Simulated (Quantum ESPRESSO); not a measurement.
# Effort and miss along a sweep of conv_thr: Ge₇Ir₃ (Im-3m, 20 atoms in the cell)

Cell: a = 7.4504 Å, b = 7.4504 Å, c = 7.4504 Å, α = 70.53°, β = 109.47°, γ = 70.53°.

Method of the run: PBEsol, PSlibrary ultrasoft (PBE) pseudopotentials (plane waves; Quantum ESPRESSO).

Base settings: ecutwfc = 35 Ry; ecutrho = 350 Ry; occupations = smearing; smearing = marzari-vanderbilt; degauss = 0.0073499 Ry; input_dft = pbesol; potentials = {Ge: Ge.pbe-n-rrkjus_psl.1.0.0.UPF, Ir: Ir.pbe-n-rrkjus_psl.1.0.0.UPF}; K_POINTS = automatic 5 5 5 0 0 0; conv_thr = 1e-10 Ry; mixing_beta = 0.3.

Misses are taken against the tightest run, 7.3e-14 Ry, which need not be fully converged itself.

The count of work is k-points × plane waves × bands × iterations; it is no time, and leaves out set-up, grids and terms that scale otherwise. Core times come from one kind of shared machine and are given to one figure; runs under 30 s give none.

The starting cell comes from a database of computed structures (which also holds hypothetical and non-ambient phases and stackings), without a prior relaxation at this level. Its lattice was rescaled by a random factor within 2.5 % of one. Spin polarisation is off. In the base run, with a pressure of about 7 GPa the cell is away from its equilibrium volume at this level.

The runs (conv_thr): 0.0073 Ry | 0.00073 Ry | 7.3e-05 Ry | 7.3e-06 Ry | 7.3e-07 Ry | 7.3e-08 Ry | 7.3e-10 Ry | 1e-10 Ry | 7.3e-12 Ry | 7.3e-14 Ry.

Question: Which is the coarsest setting among those run that, with all tighter ones, holds the force on any atom within 0.05 eV/Å of the reference, and what does it save?

Answer: 7.3e-05 Ry, off by 0.0060 eV/Å; it needs 0.38 of the reference's count of work and about 0.4 of the reference's time.

Question: Which is the coarsest setting among those run that, with all tighter ones, holds the force on any atom within 0.005 eV/Å of the reference, and what does it save?

Answer: 7.3e-06 Ry, off by 0.0007 eV/Å; its saving against the reference is no more than about a factor of 2 in the count of work.

Question: What does the step from 0.0073 Ry to 7.3e-12 Ry buy?

Answer: It takes the miss in the force on any atom from 0.062 to 0.0000 eV/Å, for 3.2 times the count of work and roughly 4 times the time.

```csv
conv_thr,largest difference in the force on any atom (eV/Å),count of work / reference,core time / reference (rough)
0.0073 Ry,0.062,0.29,0.3
0.00073 Ry,0.062,0.29,0.2
7.3e-05 Ry,0.006,0.38,0.4
7.3e-06 Ry,0.001,0.48,0.4
7.3e-07 Ry,0.001,0.48,0.6
7.3e-08 Ry,0.000,0.62,0.7
7.3e-10 Ry,0.000,0.81,0.8
1e-10 Ry,0.000,0.81,0.6
7.3e-12 Ry,0.000,0.90,1.0
7.3e-14 Ry,0.000,1.0,1
```
